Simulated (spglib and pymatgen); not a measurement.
```yaml
crystal:
  lattice:
    - [2.55074, 1.47267, 4.91361]
    - [-2.55074, 1.47267, 4.91361]
    - [0.00000, -2.94534, 4.91361]
  atoms:
    - { symbol: Sn, position: [0.00000, 0.00000, 0.00000] }
    - { symbol: Au, position: [0.67015, 0.67015, 0.67015] }
    - { symbol: Au, position: [0.32985, 0.32985, 0.32985] }
    - { symbol: Au, position: [0.50000, 0.17077, 0.82923] }
    - { symbol: Au, position: [0.82923, 0.50000, 0.17077] }
    - { symbol: Au, position: [0.17076, 0.82924, 0.50000] }
```

### Question
Give it as an XYZ file.

### Answer

```xyz
6
Lattice="2.5507 1.4727 4.9136 -2.5507 1.4727 4.9136 0.0000 -2.9453 4.9136" Properties=species:S:1:pos:R:3 pbc="T T T"
Sn     2.5507     1.4727     4.9136
Au     0.0000     0.0000     9.8785
Au     0.0000     0.0000     4.8623
Au     0.8398    -1.4546     7.3704
Au     0.8398     1.4546     7.3704
Au    -1.6796     0.0000     7.3704
```

The structure is the DFT-relaxed one (GGA, GGA+U or r2SCAN) of Materials Project entry mp-30418. Worked out with spglib and pymatgen to 0.01 Å.
